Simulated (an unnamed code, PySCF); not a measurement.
Molecule: C2H2, charge 0, multiplicity 1. SMILES: [C]=C
Geometry from a B3LYP-D3(BJ)/def2-TZVP (unnamed code) optimisation:
```xyz
4

C     -0.4393     0.0812     0.1600
C      0.7558    -0.1397    -0.2753
H     -0.6164     0.8301     0.9282
H     -1.2827    -0.4790    -0.2365
```
Charge 0, spin multiplicity 1.

Quantity: vertical ionisation energy (to the doublet state of charge +1; each state is the SCF solution reached for its spin; the UHF <S^2> is 0.98 for the doublet (pure: 0.75); for the doublet T1 is 0.057; for the singlet the Hartree-Fock reference is unstable and T1 is 0.017), in eV. Cores are frozen in the correlated levels unless marked. UHF or UKS for open shells. No spin-orbit coupling. No relativistic terms. Basis-set limits of correlation are two-point, X^-3; Hartree-Fock from the larger set.

| level | program | vertical ionisation energy (eV) |
|---|---|---|
| HF/def2-TZVPPD | unnamed code | 10.04 |
| HF/aug-cc-pVQZ | unnamed code | 9.93 |
| HF/def2-QZVPPD | unnamed code | 10.04 |
| B3LYP/def2-TZVPD | unnamed code | 11.35 |
| M06-2X/def2-TZVPD | PySCF | 11.26 |
| MP2/def2-SVPD | unnamed code | 11.32 |
| MP2/aug-cc-pVTZ | unnamed code | 11.55 |
| MP2/def2-TZVPPD | unnamed code | 11.52 |
| MP2/def2-QZVPPD | unnamed code | 11.60 |
| RI-MP2/aug-cc-pVTZ | unnamed code | 11.85 |
| RI-MP2/def2-TZVPPD | unnamed code | 11.83 |
| SCS-MP2/aug-cc-pVDZ | unnamed code | 11.44 |
| CCSD/aug-cc-pVTZ | unnamed code | 11.27 |
| CCSD/def2-QZVPPD | unnamed code | 11.29 |
| CCSD(T)/CBS(def2-TZVPPD,def2-QZVPPD) | unnamed code | 11.37 |

For comparison, minus the highest occupied orbital energy (PySCF): 11.33 eV at HF/def2-TZVPD, 7.09 eV at BP86/def2-TZVPD, 7.77 eV at TPSSh/def2-TZVPD.
